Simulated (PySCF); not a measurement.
Ligand exchange on a metal centre used in film growth or etching (Hf OH-NH2). Gas-phase values, no solvent. One relaxed conformer stands for each flexible species; it need not be the lowest.

Calculation: B3LYP-D3(BJ)/def2-TZVP // BP86-D3(BJ)/def2-SVP (PySCF 2.14.0). B3LYP has the VWN-RPA correlation part, as in Gaussian. 

| species | HOMO (eV) | mean distance from the central atom to its bonded neighbours (Å) | LUMO (eV) |
|---|---|---|---|
| 0 of 4 OH replaced by NH2 | -8.12 | 1.942 | -0.23 |
| 2 of 4 OH replaced by NH2 ([Hf(OH)2(NH2)2]) | -6.41 | 2.006 | -0.26 |
| 3 of 4 OH replaced by NH2 ([Hf(OH)(NH2)3]) | -6.40 | 2.031 | -0.18 |
| 4 of 4 OH replaced by NH2 | -6.42 | 2.059 | -0.18 |
